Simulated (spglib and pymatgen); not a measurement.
```
SnCl2
1.0
    8.06363     0.00000     0.00000
    0.00000     4.28954     0.00000
    0.00000     0.00000     9.62264
Sn Cl
4 8
Cartesian
  6.23633   3.21715   5.41370
  1.82730   1.07238   4.20894
  5.85911   1.07238   0.60238
  2.20452   3.21715   9.02026
  4.20962   1.07238   8.20532
  3.85401   3.21715   1.41732
  7.88583   3.21715   3.39400
  0.17780   1.07238   6.22864
  1.16479   1.07238   0.75547
  6.89884   3.21715   8.86717
  2.86702   3.21715   5.56679
  5.19661   1.07238   4.05585
```

Give the reciprocal lattice vectors (with 2π) and the volume of the Brillouin zone.

rows in 1/Å:
```
0.7792  0.0000  0.0000
0.0000  1.4648  0.0000
0.0000  0.0000  0.6530
```

Zone volume 0.7453 Å⁻³.

How many irreducible k-points remain of a Γ-centred 3×5×3 mesh, with time reversal?

12 of 45.

Structure: Materials Project mp-569152, relaxed with DFT. Analysis: spglib and pymatgen, 0.01 Å.
